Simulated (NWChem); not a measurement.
# C$_{4}$H$_{2}$N$_{2}$S; SMILES N#Cc1cncs1

Program: NWChem. Geometry: optimised at PBE0/def2-SVP. Level PBE/def2-SVP: energy and gradient; each run changes one setting, and changes count from the defaults (medium grid, exact Coulomb integrals, symmetry on).

Question: Which setting moves the energy most, and by about how much (coarse grid; Coulomb fitting, Weigend set; defaults; symmetry off; Coulomb fitting, Ahlrichs set; tight SCF thresholds and tolerances)?

Answer: Coulomb fitting, Ahlrichs set, by about 800 μHa.
| setting | size of the energy change (μHa) | largest change of a gradient component (μHa/bohr) | time, defaults = 1 (rough) |
|---|---|---|---|
| defaults | < 10 | < 30 | about 1 |
| symmetry off | < 10 | other frame | about 1 |
| coarse grid | 10 | 100 | about 1 |
| tight SCF thresholds and tolerances | < 10 | < 30 | about 1 |
| Coulomb fitting, Ahlrichs set | 800 | 200 | 0.3 |
| Coulomb fitting, Weigend set | 200 | 60 | 0.4 |
